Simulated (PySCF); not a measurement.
All values below come from PBE0-D3(BJ)/def2-TZVP (PySCF 2.14.0).

```python
import json, numpy as np
from pyscf import gto, dft
from fastk import lowrank_exchange
atoms = """
Al    -0.000153     0.549526    -0.000001
H     -1.374287    -0.274962     0.000005
H      1.374439    -0.274199    -0.000004
"""
def scf(charge, spin, dm0=None):
    mol = gto.M(atom=atoms, basis='def2-tzvp', ecp={}, charge=charge, spin=spin, verbose=4, max_memory=3780)
    mf = dft.KS(mol, xc='pbe0').density_fit(auxbasis="def2-universal-jkfit")
    mf.disp = 'd3bj'
    mf.grids.level = 3
    mf.conv_tol = 1e-8
    mf.max_cycle = 60
    mf.kernel(dm0)
    if not mf.converged:
        mf = mf.newton().run(mf.mo_coeff, mf.mo_occ).undo_soscf()
    return mf
mf = scf(0, 1)
lowrank_exchange(mf)  # same exchange matrices as the stock routine, built faster for response steps
mo, _, stable, _ = mf.stability(return_status=True)
if not stable:
    mf.kernel(mf.make_rdm1(mo, mf.mo_occ))
e, occ = np.ravel(mf.mo_energy), np.ravel(mf.mo_occ)
ev = 27.211386245988
occupied, empty = np.sort(e[occ > 0]) * ev, np.sort(e[occ == 0]) * ev
print("highest occupied levels (eV):", np.round(occupied[-6:], 3))
print("lowest empty levels (eV):", np.round(empty[:6], 3))
res = dict(converged=bool(mf.converged), energy=mf.e_tot, dispersion=float(mf.get_dispersion()) if mf.do_disp() else 0.0, nlc=bool(mf.do_nlc()), nao=mf.mol.nao, cycles=mf.cycles,
           occupied=occupied[-8:].tolist(), empty=empty[:8].tolist(), dipole=mf.dip_moment().tolist(), s2=float(mf.spin_square()[0]),
           mulliken=mf.mulliken_pop(verbose=3)[1].tolist(), meta_lowdin=mf.mulliken_meta(verbose=3)[1].tolist())
res["spin_pop"] = mf.mulliken_spin_pop(verbose=3)[1].tolist()
json.dump(res, open("result.json", "w"))
```

Output (fastk is a local helper that only speeds up exchange builds; the second block of atomic charges is the meta-Löwdin one):

```
nuclear repulsion = 8.77819978178873
number of shells = 21
number of NR pGTOs = 79
number of NR cGTOs = 49
basis = def2-tzvp
ecp = {}

******** <class 'pyscf.df.df_jk.DFUKS'> ********
method = DFUKS
initial guess = minao
damping factor = 0
level_shift factor = 0
DIIS = <class 'pyscf.scf.diis.CDIIS'>
diis_start_cycle = 1
diis_space = 8
diis_damp = 0
SCF conv_tol = 1e-08
SCF conv_tol_grad = None
SCF max_cycles = 60
direct_scf = False
number electrons alpha = 8  beta = 7
XC library pyscf.dft.libxc version 7.1.2
    S. Lehtola, C. Steigemann, M. J. T. Oliveira, and M. A. L. Marques,  SoftwareX 7, 1–5 (2018)
XC functionals = pbe0
    C. Adamo and V. Barone,  J. Chem. Phys. 110, 6158 (1999)
    M. Ernzerhof and G. E. Scuseria,  J. Chem. Phys. 110, 5029 (1999)
radial grids:
    Treutler-Ahlrichs [JCP 102, 346 (1995); DOI:10.1063/1.469408] (M4) radial grids

becke partition: Becke, JCP 88, 2547 (1988); DOI:10.1063/1.454033
grids dens level: 3
symmetrized grids: False
small_rho_cutoff = 0
tot grids = 38800
******** <class 'pyscf.df.df.DF'> ********
auxbasis = def2-universal-jkfit
Calc dispersion correction with DFTD3.
Parameters: xc=pbe0, version=d3bj, atm=False
init E= -243.264748128681
  alpha nocc = 8  HOMO = -0.142335205441404  LUMO = -0.0808221355402647
  beta  nocc = 7  HOMO = -0.323391686175755  LUMO = -0.142335205441402

WARN: HOMO -0.142335205441404 >= LUMO -0.142335205441402

cycle= 1 E= -243.436492920221  delta_E= -0.172  |g|= 0.107  |ddm|= 0.958
  alpha nocc = 8  HOMO = -0.212409574225358  LUMO = -0.0620615250157766
  beta  nocc = 7  HOMO = -0.29601782130373  LUMO = -0.0958208175410338
  HOMO = -0.212409574225  LUMO = -0.095820817541  gap/eV = 3.17254
cycle= 2 E= -243.444132602094  delta_E= -0.00764  |g|= 0.0565  |ddm|= 0.301
  alpha nocc = 8  HOMO = -0.204874514023189  LUMO = -0.0565604461544158
  beta  nocc = 7  HOMO = -0.3059343423069  LUMO = -0.0837383804323988
  HOMO = -0.204874514023  LUMO = -0.0837383804324  gap/eV = 3.29628
cycle= 3 E= -243.445804366401  delta_E= -0.00167  |g|= 0.00719  |ddm|= 0.0626
  alpha nocc = 8  HOMO = -0.206259965666629  LUMO = -0.0566287406504511
  beta  nocc = 7  HOMO = -0.307704592122807  LUMO = -0.0818753513851451
  HOMO = -0.206259965667  LUMO = -0.0818753513851  gap/eV = 3.38468
cycle= 4 E= -243.445854390638  delta_E= -5e-05  |g|= 0.00182  |ddm|= 0.0172
  alpha nocc = 8  HOMO = -0.206655916206143  LUMO = -0.0566072684273298
  beta  nocc = 7  HOMO = -0.307171186828667  LUMO = -0.0814712215534517
  HOMO = -0.206655916206  LUMO = -0.0814712215535  gap/eV = 3.40645
cycle= 5 E= -243.445858964188  delta_E= -4.57e-06  |g|= 0.000277  |ddm|= 0.00604
  alpha nocc = 8  HOMO = -0.206549441114399  LUMO = -0.0565448220359848
  beta  nocc = 7  HOMO = -0.307181143697928  LUMO = -0.0812995309057776
  HOMO = -0.206549441114  LUMO = -0.0812995309058  gap/eV = 3.40822
cycle= 6 E= -243.445859139592  delta_E= -1.75e-07  |g|= 8.59e-05  |ddm|= 0.0008
  alpha nocc = 8  HOMO = -0.206563287943563  LUMO = -0.0565418413188254
  beta  nocc = 7  HOMO = -0.307209115673354  LUMO = -0.0813069352347746
  HOMO = -0.206563287944  LUMO = -0.0813069352348  gap/eV = 3.40840
cycle= 7 E= -243.445859157457  delta_E= -1.79e-08  |g|= 2.42e-05  |ddm|= 0.000262
  alpha nocc = 8  HOMO = -0.206565042000285  LUMO = -0.0565403850284198
  beta  nocc = 7  HOMO = -0.307217169106355  LUMO = -0.0813076015022176
  HOMO = -0.206565042  LUMO = -0.0813076015022  gap/eV = 3.40843
cycle= 8 E= -243.445859159037  delta_E= -1.58e-09  |g|= 4.13e-06  |ddm|= 9.48e-05
  alpha nocc = 8  HOMO = -0.206563728139407  LUMO = -0.0565386646741057
  beta  nocc = 7  HOMO = -0.307215380531117  LUMO = -0.0813067314735587
  HOMO = -0.206563728139  LUMO = -0.0813067314736  gap/eV = 3.40842
Extra cycle  E= -243.445859159062  delta_E= -2.58e-11  |g|= 1.84e-06  |ddm|= 1.25e-05
converged SCF energy = -243.445859159062  <S^2> = 0.75180911  2S+1 = 2.0018083
uhf_internal: lowest eigs of H = [0.12807935 0.30510083 0.3065258 ]
<class 'pyscf.df.df_jk.DFUKS'> wavefunction is stable in the internal stability analysis
highest occupied levels (eV): [-73.885 -11.535 -10.987  -8.724  -8.36   -5.621]
lowest empty levels (eV): [-2.212 -2.09  -1.538  1.155  1.324  1.587]
Calc dispersion correction with DFTD3.
Parameters: xc=pbe0, version=d3bj, atm=False
Dipole moment(X, Y, Z, Debye): -0.00012,  0.42858, -0.00000
 ** Mulliken atomic charges   ( Nelec_alpha | Nelec_beta ) **
charge of  0Al =      0.17967  (     6.81836      6.00196 )
charge of  1H =     -0.08984  (     0.59082      0.49902 )
charge of  2H =     -0.08984  (     0.59082      0.49902 )
 ** Mulliken pop alpha/beta on meta-lowdin orthogonal AOs **
 ** Mulliken atomic charges   ( Nelec_alpha | Nelec_beta ) **
charge of  0Al =      0.25809  (     6.80795      5.93397 )
charge of  1H =     -0.12904  (     0.59603      0.53302 )
charge of  2H =     -0.12904  (     0.59603      0.53302 )
 ** Mulliken Spin Density (per atom)  **
spin density of  0 Al =      0.81640
spin density of  1 H =      0.09180
spin density of  2 H =      0.09180
```

Cost: about 17 core-seconds (a rough figure).
